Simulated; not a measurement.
Input and output of a self-consistent single point for MgAg₂C₂O₆ (R3, 11 atoms in the cell) (unnamed code).

Method: PBE0 (plane waves, PAW; the unnamed code).

```xyz
11
Lattice="2.6120 1.5081 6.3019 -2.6120 1.5081 6.3019 0.0000 -3.0161 6.3019" Properties=species:S:1:pos:R:3 pbc="T T T"
Mg     0.0000     0.0000     1.4368
Ag     0.0000     0.0000    17.5679
Ag     0.0000     0.0000     9.7257
C      0.0000     0.0000    14.4246
C      0.0000     0.0000     5.0076
O      0.7674    -1.0386    14.4448
O      0.5158     1.1839    14.4448
O     -1.2832    -0.1452    14.4448
O      1.7586     0.5374    11.3168
O     -1.3447     1.2543    11.3168
O     -0.4139    -1.7917    11.3168
```

Reference input (self-consistent single point, DFT, HSE06, plane waves, default PAW files): basis.ecutwfc = 420 eV; kpoints.mp_grid.grid = 3 3 3; hamiltonian.xc = hse06; hamiltonian.pseudopotentials = {kind: paw}, with the files named one by one; scf.occupations.method = gaussian; scf.occupations.width = 0.01 eV. This run's input differs from it in these lines:

Input for the unnamed code:
```diff
@@ -23,3 +23,3 @@
 hamiltonian:
-  xc: hse06
+  xc: pbe0
   pseudopotentials:
```

Output, abridged:

```
   [... inner SCF lines left out ...]
SCF 1 stopped early in 4 iterations: F = -21009.429288 eV  dr2 = 1.79e-4
Functional: x = 0.75 pbe(κ = 0.804, μ = 0.2195149727645171) + 0.25 exact, c = pbe(β = 0.06672455060314922)
Exchange kernel: α = 0.2500, full range, Wigner–Seitz truncation, v(0) = 8662.7365 eV·Å³, q-mesh 3×3×3, nearest image of the exchange supercell L = 15.67 Å, …
SCF 2 stopped early in 7 iterations: F = -21014.673403 eV  dr2 = 9.58e-6
hybrid outer 1: dexx = +6.144e-2 eV, tail = 1.70e-4 eV
   [... lines left out ...]
hybrid outer 2: dexx = +4.811e-6 eV, tail = 8.80e-8 eV, Δε = 3.13e-3 eV (about 8.97e-5 eV left of the loop's levels), ΔF = 1.58e-2 eV/Å (tail 2.07e-3)
Exchange kernel: α = 0.2500, full range, Wigner–Seitz truncation, v(0) = 8662.7365 eV·Å³, q-mesh 3×3×3, nearest image of the exchange supercell L = 15.67 Å, …
SCF 4 converged in 2 iterations: F = -21014.673960 eV  dr2 = 7.05e-10
hybrid outer 3: dexx = +2.088e-9 eV, tail = 1.58e-9 eV, Δε = 2.30e-4 eV (about 4.02e-5 eV left of the loop's levels), ΔF = 2.80e-4 eV/Å (tail 2.81e-4)
hybrid SCF converged: 3 outer / 16 inner (+4 warm-up), last move |dexx| = 2.09e-9 eV, tail = 1.58e-9 eV
Stability not checked (fock_operator)
Free energy (F): -21014.673960 eV
Frozen-core exchange: fock
Internal energy: -21014.673960 eV  (E = F + TS)
E sigma→0 (E₀):  -21014.673960 eV
Fermi energy:    6.346984 eV
--- Forces (eV/Å), atoms counted from 1 ---
  atom   1  Mg     0.00000000    -0.00000000     0.11691313
  atom   2  Ag     0.00000000     0.00000000    -0.04163907
  atom   3  Ag     0.00000000    -0.00000000     0.06037987
  atom   4  C      0.00000000     0.00000000    -0.01142875
   [... lines left out ...]
  atom  11  O      0.21040715    -0.81287312    -0.03236922
--- Stress (GPa, compression-positive) ---
       -4.387947      -0.000003       0.000000
        0.000003      -4.387947       0.000000
       -0.000000       0.000000       0.287098
  P = ⅓ Tr σ = -2.8296 GPa (-28.296 kbar)
  The stress holds the Pulay correction. Without it, at fixed plane waves, as pw.x and ABINIT print it: P = -3.2805 GPa
```

The run converged, with 20 iterations in all over 4 SCF loops. Against the reference run the pressure goes from -2.72 to -2.83 GPa, the largest force stays at 0.840 eV/Å and the gap on the mesh goes from 3.029 to 3.788 eV.

The starting cell comes from a database of computed structures (which also holds hypothetical and non-ambient phases and stackings), without a prior relaxation at this level. Its lattice was rescaled by a random factor within 2.5 % of one. The unnamed code's pressure includes its estimate of the finite-basis (Pulay) stress.

Cost on one core of a shared machine: roughly 4 min.
